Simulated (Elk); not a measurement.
**A series of runs on CaS (Fm-3m, 2 atoms in the cell)**

```yaml
crystal:
  lattice:
    - [0.00000, 2.83498, 2.83498]
    - [2.83498, 0.00000, 2.83498]
    - [2.83498, 2.83498, 0.00000]
  atoms:
    - { symbol: Ca, position: [0.00000, 0.00000, 0.00000] }
    - { symbol: S, position: [0.50000, 0.50000, 0.50000] }
```

Base run A: PBE, all-electron FP-LAPW, Elk's shipped species files, APW+lo basis with extra local orbitals (Elk), self-consistent single point.

Its settings: xctype = 20; rgkmax = 8; stype = 3; swidth = 0.000367493 Ha; ngridk = 10 10 10; gmaxvr = 14 1/bohr; nxlo = 2; lorbcnd = true; lmaxi = 2.

The starting cell comes from a database of computed structures (which also holds hypothetical and non-ambient phases and stackings), without a prior relaxation at this level. Its lattice was rescaled by a random factor within 2.5 % of one. Values depend on the basis (sphere radii, cutoffs, local orbitals), which need not be converged.

ΔF is the free energy per atom less that of run A. 

```
run         ngridk, vkloff  ΔF (meV/atom)  gap on the mesh (eV)  k-points  basis size
---  ---------------------  -------------  --------------------  --------  ----------
A        10 10 10, default           0.00                 2.281        47         364
B           6 6 6, default           0.27                 2.280        16         364
C       6 6 6, 0.5 0.5 0.5           0.05                 2.614        28         361
D           7 7 7, default           0.02                 2.347        20         364
E       7 7 7, 0.5 0.5 0.5           0.03                 2.529        44         363
F           8 8 8, default           0.01                 2.281        29         364
G       8 8 8, 0.5 0.5 0.5           0.04                 2.473        60         360
H    10 10 10, 0.5 0.5 0.5           0.03                 2.405       110         360
I        10 10 10, 0 0 0.5           0.02                 2.405       110         360
```

Run G against A: The free energy is nearly the same (within 1 meV/atom) and the gap on the mesh goes from 2.281 to 2.473 eV.

Run E against A: The free energy hardly moves (within 1 meV/atom) and the gap on the mesh goes from 2.281 to 2.529 eV.
